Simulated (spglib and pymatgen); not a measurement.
Space group I4mm (No. 107); a = b = 5.0625 Å, c = 12.5129 Å, α = β = γ = 90.00°

```json
[
 {"atom": "Ba", "site": "2a", "symmetry": "4mm", "x": "0.0000", "y": "0.0000", "z": "0.9954"},
 {"atom": "Tl", "site": "4b", "symmetry": "2mm.", "x": "0.0000", "y": "0.5000", "z": "0.2583"},
 {"atom": "Tl", "site": "2a", "symmetry": "4mm", "x": "0.0000", "y": "0.0000", "z": "0.6060"},
 {"atom": "Au", "site": "2a", "symmetry": "4mm", "x": "0.0000", "y": "0.0000", "z": "0.3820"}
]
```

**Question.** What layers does a cut along (110) meet, and what is the surface unit cell?

**Answer.** Surface mesh 7.159 Å × 7.208 Å, angle 119.8°, area 44.79 Å². The stacking repeats (up to a lateral shift) every 3.580 Å. Layers (atoms within 0.1 Å grouped), per mesh:

```tsv
layer	height (Å)	atoms	gap to next (Å)
1	0.00	Tl2	1.79
2	1.79	Au Ba Tl	1.79
```

The structure is the DFT-relaxed one (GGA, GGA+U or r2SCAN) of Materials Project entry mp-1227345. Analysis: spglib and pymatgen, 0.01 Å.
